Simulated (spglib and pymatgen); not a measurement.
Data:

```
YNiC2
1.0
    3.61052     0.00000     0.00000
    0.00000     2.24280     2.99124
    0.00000    -2.24280     2.99124
Y Ni C
1 1 2
Cartesian
  0.00000   0.00000   0.01878
  1.80526   0.00000   3.66983
  1.80526   0.68459   1.81400
  1.80526  -0.68459   1.81400
```

Task: What is the symmetry of this crystal? Give space group, standard cell and sites.

Result: Orthorhombic, point group mm2, Pearson symbol oS8; the primitive cell holds 4 atoms. Sites, in one of the equivalent choices of origin:

Space group Amm2 (No. 38); a = 3.611 Å, b = 4.486 Å, c = 5.982 Å, α = 90.00°, β = 90.00°, γ = 90.00°

| atom | site | symmetry | x | y | z |
|---|---|---|---|---|---|
| Y | 2a | mm2 | 0.0000 | 0.0000 | 0.0031 |
| Ni | 2b | mm2 | 0.5000 | 0.5000 | 0.1134 |
| C | 4e | m.. | 0.5000 | 0.1526 | 0.3032 |

The structure is the DFT-relaxed one (GGA, GGA+U or r2SCAN) of Materials Project entry mp-1066566. Analysis: spglib and pymatgen, 0.01 Å.
